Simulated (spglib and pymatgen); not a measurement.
Space group C2/c (No. 15); a = 9.6605 Å, b = 9.7049 Å, c = 7.8870 Å, α = γ = 90.00°, β = 125.04°

| atom | site | symmetry | x | y | z |
|---|---|---|---|---|---|
| Ba | 4e | 2 | 0.0000 | 0.6157 | 0.2500 |
| In | 4a | -1 | 0.0000 | 0.0000 | 0.0000 |
| Cu | 4d | -1 | 0.2500 | 0.2500 | 0.5000 |
| F | 8f | 1 | 0.2837 | 0.3711 | 0.3252 |
| F | 4e | 2 | 0.0000 | 0.0961 | 0.2500 |
| F | 8f | 1 | 0.1151 | 0.6121 | 0.0058 |
| F | 8f | 1 | 0.3538 | 0.3497 | 0.0034 |

Q: Decompose the zone-centre vibrations into irreducible representations and say which are IR or Raman active.

A: Point group 2/m, 20 atoms in the primitive cell, 60 modes. Γ = 11Ag + 13Bg + 17Au + 19Bu. Acoustic: Au + 2Bu. IR active: 16Au + 17Bu. Raman active: 11Ag + 13Bg. Silent: none. (Labels as in phonopy's character tables, standard setting.)

The structure is the DFT-relaxed one (GGA, GGA+U or r2SCAN) of Materials Project entry mp-1228148. Worked out with spglib and pymatgen to 0.01 Å.
